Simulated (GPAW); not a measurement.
# 1 ML Cr on Nb(110), 3 substrate layers: which magnetic order is lowest, part 2 of 2

A self-consistent run ends on one state, which hangs on the start. Several orders of 1 ML Cr on Nb(110), 3 substrate layers are started in GPAW and their energies compared.

GPAW 26.7.0; PBE; plane waves with GPAW's PAW setups, scalar-relativistic.

So far, largest spin moment in the augmentation sphere (μB): step 2 (order 1, typed as ferro +) 2.99; step 3 (start 2: antiferro q=(1/2,1/2,0) +-) 2.99.

**4. Run 3 (antiferro q=(0,1/2,0) +-)**

An opposed order shows whether the pairs that it reverses prefer unlike signs.

This order needs a doubled cell of 8 atoms. Its mesh is chosen so that both cells sample the same points.

Input file order3.py:

```python
import json
import numpy as np
from ase import Atoms
from ase.parallel import paropen, parprint
from gpaw import GPAW

atoms = Atoms(['Nb', 'Nb', 'Nb', 'Nb', 'Nb', 'Nb', 'Cr', 'Cr'],
    cell=[[1.66395, -2.353181, 0.0],
         [3.3279, 4.706362, 0.0],
         [0.0, 0.0, 20.859321]],
    scaled_positions=[[0.0, 0.0, 0.335581],
         [0.0, 0.5, 0.335581],
         [0.5, 0.25, 0.448393],
         [0.5, 0.75, 0.448393],
         [0.0, 0.0, 0.561205],
         [0.0, 0.5, 0.561205],
         [0.5, 0.25, 0.664419],
         [0.5, 0.75, 0.664419]],
    pbc=True,
    magmoms=[0.0, 0.0, 0.0, 0.0, 0.0, 0.0, 2.5, -2.5])
atoms.calc = GPAW(mode={'name': 'pw', 'ecut': 500},
    xc='PBE',
    kpts={'size': (12, 6, 1), 'gamma': True},
    occupations={'name': 'fermi-dirac', 'width': 0.05},
    convergence={'density': 1e-05, 'energy': 1e-05},
    maxiter=250,
    symmetry={'tolerance': 1e-4},
    txt='order3.txt')
e = atoms.get_potential_energy(force_consistent=True)
res = {'free_energy': e, 'energy_sigma0': atoms.get_potential_energy(), 'fermi_energy': atoms.calc.get_fermi_level()}
res['moments'] = atoms.get_magnetic_moments().tolist()
res['total'] = atoms.get_magnetic_moment()
parprint('site moments (muB):', np.round(res['moments'], 3))
parprint(f"total moment: {res['total']:.3f} muB")
parprint(f'free energy: {e:.6f} eV')
atoms.calc.write('order3.gpw')
with paropen('results.json', 'w') as f:
    json.dump(res, f)
```

On the command line:

```
OMP_NUM_THREADS=1 mpirun -n 4 gpaw python order3.py > order3.log
```

Numbers of over 12 decimals in the logs are rounded to 6 here.

The program printed:

```text
site moments (muB): [-0.    -0.     0.015 -0.015  0.     0.     3.068 -3.068]
total moment: -0.000 muB
free energy: -75.714401 eV

--- order3.txt ---
Input parameters:
  mode=PW(ecut=500),
  convergence={'density': 1e-05, 'energy': 1e-05},
  kpts=MonkhorstPack(size=(12, 6, 1), gamma=True),
  maxiter=250,
  occupations=Occupations(name='fermi-dirac', width=0.05),
  symmetry=Symmetry(tolerance=0.0001),
[...]
|         39 |         1.675 |     1.000 |         1.675 |     1.000 |
[...]
|         49 |         3.149 |     0.000 |         3.149 |     0.000 |
|         50 |         3.725 |     0.000 |         3.725 |     0.000 |
|         51 |         3.836 |     0.000 |         3.836 |     0.000 |
|        ... |               |           |               |           |
|         57 |         5.163 |     0.000 |         5.164 |     0.000 |

No gap
No difference between direct/indirect transitions

[key lines of the parts left out:]
Free energy:     -75.714401
Converged in 39 steps
dipole moment: (-48.711706, 0.000026, 0.124431)  # |e|*Ang
Fermi level: 2.330
```

It took 6.7 min on 4 MPI ranks of Intel Xeon Platinum 8488C (Sapphire Rapids), shared host; peak memory 1.9 GiB.

Spin moment in the augmentation sphere by atom:

```
atom  spin moment in the augmentation sphere (μB)
 Nb1                                         0.00
 Nb2                                         0.00
 Nb3                                         0.01
 Nb4                                        -0.01
 Nb5                                         0.00
 Nb6                                         0.00
 Cr7                                         3.07
 Cr8                                        -3.07
```

This step gave:

```yaml
magnetization: 0 μB
final_state: antiferromagnetic
```

It lies 169 meV a seeded atom under the first start, and its largest moment is 3.07 μB against 2.99 μB.

**5. Run 4 (no spin polarisation)**

This run holds no moments, which gives a state to set the others against.

Input file nospin.py:

```python
import json
import numpy as np
from ase import Atoms
from ase.parallel import paropen, parprint
from gpaw import GPAW

atoms = Atoms(['Nb', 'Nb', 'Nb', 'Cr'],
    cell=[[1.66395, -2.353181, 0.0],
         [1.66395, 2.353181, 0.0],
         [0.0, 0.0, 20.859321]],
    scaled_positions=[[0.0, 0.0, 0.335581],
         [0.5, 0.5, 0.448393],
         [0.0, 0.0, 0.561205],
         [0.5, 0.5, 0.664419]],
    pbc=True)
atoms.calc = GPAW(mode={'name': 'pw', 'ecut': 500},
    xc='PBE',
    kpts={'size': (12, 12, 1), 'gamma': True},
    occupations={'name': 'fermi-dirac', 'width': 0.05},
    convergence={'density': 1e-05, 'energy': 1e-05},
    maxiter=250,
    symmetry={'tolerance': 1e-4},
    txt='nospin.txt')
e = atoms.get_potential_energy(force_consistent=True)
res = {'free_energy': e, 'energy_sigma0': atoms.get_potential_energy(), 'fermi_energy': atoms.calc.get_fermi_level()}
parprint(f'free energy: {e:.6f} eV')
atoms.calc.write('nospin.gpw')
with paropen('results.json', 'w') as f:
    json.dump(res, f)
```

On the command line:

```
OMP_NUM_THREADS=1 mpirun -n 4 gpaw python nospin.py > nospin.log
```

The program printed:

```text
free energy: -37.351708 eV

--- nospin.txt ---
Input parameters:
  mode=PW(ecut=500),
  convergence={'density': 1e-05, 'energy': 1e-05},
  kpts=MonkhorstPack(size=(12, 12, 1), gamma=True),
  maxiter=250,
  occupations=Occupations(name='fermi-dirac', width=0.05),
  symmetry=Symmetry(tolerance=0.0001),
  xc=XC(name='PBE')

Diagonalizing LCAO Hamiltonian
Converting LCAO to pw mode

           Cr

       Nb

           Nb

[...]
|        ... |               |           |
|         13 |        -2.450 |     2.000 |
|         14 |        -1.517 |     2.000 |
|         15 |        -1.214 |     2.000 |
|         16 |         0.621 |     2.000 |
[...]
|         26 |         3.150 |     0.000 |
|         27 |         3.283 |     0.000 |
|         28 |         3.662 |     0.000 |
|        ... |               |           |
|         30 |         4.962 |     0.000 |

No gap
No difference between direct/indirect transitions

[key lines of the parts left out:]
Free energy:     -37.351708
Converged in 21 steps
dipole moment: (-24.360403, -0.000000, 0.023520)  # |e|*Ang
Fermi level: 2.109
```

Run time: 31 s. Hardware: 4 MPI ranks; peak memory 0.93 GiB.

This step gave:

| Item | Value |
| --- | --- |
| final state | non-magnetic (no spin polarisation) |

It lies 336 meV a seeded atom over the first start.

**6. Ranking**

These are free energies at a smearing of 0.05 eV, so its entropy term is in the differences. They are divided by the number of seeded atoms, so that cells of unlike size compare. Wavevectors q in the names are fractions of the reciprocal vectors of the first run's cell.

Orders:

```
                     start        final state  typed order kept  energy over the lowest (meV a seeded atom)  largest site moment (μB)  net moment (μB a primitive cell)  mesh matched  CPU time (s)
                   ferro +      ferromagnetic               yes                                       260.7                     2.989                             3.091           yes         387.7
antiferro q=(1/2,1/2,0) +-  antiferromagnetic               yes                                           0                     2.986                                 0           yes          1630
  antiferro q=(0,1/2,0) +-  antiferromagnetic               yes                                       91.39                     3.068                                 0           yes          1613
      no spin polarisation       non-magnetic                 -                                       596.9                         0                                 0           yes         124.4
```

**7. Outcome**

* lowest state found: antiferromagnetic (typed antiferro q=(1/2,1/2,0) +-)
* largest site moment: 2.99 μB
* next state: antiferromagnetic, 91.4 meV a seeded atom higher
* energy gained by spin polarisation: 597 meV a seeded atom

**Reading.** The lowest state found is antiferromagnetic, reached from the start antiferro q=(1/2,1/2,0) +-, with moments up to 2.99 μB. The next state costs 91 meV a seeded atom. This is the lowest of 4 finished starts, no proof of the ground state.

[Logs and program files are shortened in this print: banners, set-up blocks, solver, clock and traceback lines can be left out without a mark of their own.]

[Logs are printed without paths, hosts, clocks, repeated set-up lines and the standing remarks that a program may print on its own settings, such as how far it seeks lower states.]

[Hosts, paths, dates, database ids (printed as entryN), source tags and the programs' standing remarks are cut or masked in the printed files.]

[Where a cell is said to come from a database of computed structures, the database is the Materials Project.]
